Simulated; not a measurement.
Some atoms of an NVE trajectory of SiC (zinc blende; 3C polytype), cell Si32C32, started from the crystal [in the run: it stayed crystalline; mean temperature 323 K (target 300 K); density 3.15 g/cm³, volume +2 % from the start crystal's]; time step 1.0 fs, velocity Verlet. All values below come from PBE (plane waves, PAW). On the run's last frame a denser k-mesh moved the forces by 0.031 eV/Å rms, the static pressure by -0.22 GPa and the free energy by -63 meV/atom, which is about how far such values are converged.

```
atom  mass (u)                 x y z (Å)                       v (Å/fs)                F (eV/Å)
----  --------  ------------------------  -----------------------------  ----------------------
Si21    28.085  0.13303 4.32984 -0.06347   -0.002997 -0.003502 0.002009   -0.4419 0.2352 0.5293
Si45    28.085   4.55034 0.01776 4.24194  -0.001083 -0.000415 -0.000506   0.2001 -0.9977 1.1855
Si55    28.085   6.73201 4.39142 2.07841  -0.003102 -0.001208 -0.001700   0.8486 -0.0747 0.9686
C58     12.011   5.59363 7.61340 5.41178   0.007501 -0.000167 -0.002344   0.9765 1.5996 -0.8797
C59     12.011   7.84429 5.46703 5.41752   -0.001738 0.004117 -0.005236  -0.2504 0.3832 -0.6445
Si62    28.085   4.57889 6.55695 6.47528     0.000917 0.000192 0.002092  -0.8797 -0.6603 1.2337
```

Problem. Give their positions one step later.

Solution. x' = x + vΔt + FΔt²/(2m), with 1 eV/(Å·u) = 0.0096485 Å/fs².
```json
[
 {"atom": "Si21", "x' y' z' (Å)": "0.12996 4.32638 -0.06137"},
 {"atom": "Si45", "x' y' z' (Å)": "4.54929 0.01718 4.24164"},
 {"atom": "Si55", "x' y' z' (Å)": "6.72905 4.39020 2.07687"},
 {"atom": "C58", "x' y' z' (Å)": "5.60152 7.61387 5.40908"},
 {"atom": "C59", "x' y' z' (Å)": "7.84245 5.47130 5.41202"},
 {"atom": "Si62", "x' y' z' (Å)": "4.57966 6.55703 6.47759"}
]
```
